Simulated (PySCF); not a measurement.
Gas-phase reaction: SiO(OH)₂ + 2 H = H₃SiOH + 2 O

Method: PySCF energies (xtb for GFN2) plus ideal-gas RRHO corrections (1 bar). † marks an energy on the PBE0/def2-TZVP geometry and frequencies; other levels use their own. CCSD(T) freezes the core. Open shells (unrestricted): H (multiplicity 2), O (multiplicity 3); the rest are closed-shell singlets. GFN2 has no spin-polarisation term. Spin-orbit splitting is ignored; it lowers the true energy and changes the entropy of O. SiO(OH)₂, H₃SiOH: computed as isolated molecules; such fragments, hydroxides, amides, oligomers or adducts are transient or little studied in the gas. CCSD(T) isn't extrapolated to the basis-set limit.

GFN2-xTB gives ΔH°(298 K) = 1216 kJ.

**Question.** What do PBE0/def2-QZVP†, r2SCAN/def2-TZVP†, CCSD(T)/def2-SVP† give?

**Answer.** PBE0/def2-QZVP†: 572 kJ; r2SCAN/def2-TZVP†: 588 kJ; CCSD(T)/def2-SVP†: 453 kJ. For scale, ΔH°(298 K) is 1216 kJ at this level, 577 kJ at ωB97M-V/def2-TZVP†, and runs from 156 to 1216 kJ over the 20 levels computed († marks an energy on the PBE0/def2-TZVP geometry).
